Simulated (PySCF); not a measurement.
Gas-phase reaction: 4 CH3SiH + 3 H2 + C4H10 (isobutane) ⇌ 4 ethylsilane

Computed with PySCF (xtb for GFN2) and rigid-rotor harmonic-oscillator thermochemistry at 1 bar. † marks an energy on the PBE0/def2-TZVP geometry and frequencies; other levels use their own. CCSD(T) freezes the core. 6-31G* has spherical d functions here. All species are closed-shell singlets. B3LYP is the form with VWN-RPA correlation. CH3SiH: computed as isolated molecules; such fragments, hydroxides, amides, oligomers or adducts are transient or little studied in the gas. CCSD(T) isn't extrapolated to the basis-set limit. The harmonic model lacks anharmonicity and excited electronic states, which grow with temperature; levels with a mode under 35 cm⁻¹ are left out. Internal rotation in CH3SiH, C4H10 (isobutane), ethylsilane is treated as a harmonic vibration of one conformer, which makes the entropy rough.

ΔH° and ΔS° at 298 K: B3LYP/6-31G* -816 kJ, -530 J/K; B3LYP/def2-TZVP† -816 kJ, -536 J/K; CCSD(T)/def2-SVP† -843 kJ, -536 J/K; GFN2-xTB -954 kJ, -522 J/K; HF/6-31G* -851 kJ, -528 J/K; PBE0/def2-TZVP -884 kJ, -536 J/K.

**Question.** With the heat capacities included, give log10 K (1 bar) at 500, 1000, 1400, 1800, 2000 K from B3LYP/6-31G*, B3LYP/def2-TZVP†, CCSD(T)/def2-SVP†, GFN2-xTB, HF/6-31G*, PBE0/def2-TZVP.

**Answer.** 
```csv
T (K),B3LYP/6-31G*,B3LYP/def2-TZVP†,CCSD(T)/def2-SVP†,GFN2-xTB,HF/6-31G*,PBE0/def2-TZVP
500,57.3,56.9,59.7,72.2,60.9,64.0
1000,14.2,13.8,15.2,22.2,15.9,17.4
1400,2.1,1.7,2.7,8.2,3.2,4.2
1800,-4.5,-4.9,-4.1,0.5,-3.7,-2.9
2000,-6.7,-7.1,-6.4,-2.1,-6.0,-5.3
```
